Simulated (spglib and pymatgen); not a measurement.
NaCr$_{3}$O$_{8}$ structure problem

Given:

```cif
data_Cr3NaO8
_chemical_formula_sum 'Na1 Cr3 O8'
_space_group_name_H-M_alt 'P 1'
_space_group_IT_number 1
_cell_length_a 5.16494
_cell_length_b 5.16494
_cell_length_c 7.02820
_cell_angle_alpha 90.083
_cell_angle_beta 90.083
_cell_angle_gamma 64.986
loop_
_space_group_symop_operation_xyz
  'x, y, z'
loop_
_atom_site_label
_atom_site_type_symbol
_atom_site_fract_x
_atom_site_fract_y
_atom_site_fract_z
_atom_site_occupancy
Na1 Na 0.00000 0.00000 0.50000 1
Cr1 Cr 0.00000 0.00000 0.00000 1
Cr2 Cr 0.35727 0.35727 0.77571 1
Cr3 Cr 0.64273 0.64273 0.22429 1
O1 O 0.22366 0.22366 0.94372 1
O2 O 0.77634 0.77634 0.05628 1
O3 O 0.72169 0.72169 0.43231 1
O4 O 0.27831 0.27831 0.56769 1
O5 O 0.78494 0.28026 0.20445 1
O6 O 0.21506 0.71974 0.79555 1
O7 O 0.71974 0.21506 0.79555 1
O8 O 0.28026 0.78494 0.20445 1
```

Q: Find the space group, the conventional cell and the occupied Wyckoff positions.

A: Monoclinic, point group 2/m, Pearson symbol mS24; the primitive cell holds 12 atoms. Sites, in one of the equivalent choices of origin:

Space group C2/m (No. 12); a = 8.7128 Å, b = 5.5492 Å, c = 7.0282 Å, α = γ = 90.00°, β = 90.10°

```csv
atom,site,symmetry,x,y,z
Na,2c,2/m,0.5000,0.5000,0.5000
Cr,2a,2/m,0.0000,0.0000,0.0000
Cr,4i,m,0.1427,0.5000,0.2243
O,4i,m,0.2763,0.5000,0.0563
O,4i,m,0.2783,0.0000,0.5677
O,8j,1,0.0326,0.2477,0.2044
```

Coordinates from mp-19280 of the Materials Project (computed, not measured). Analysis: spglib and pymatgen, 0.01 Å.
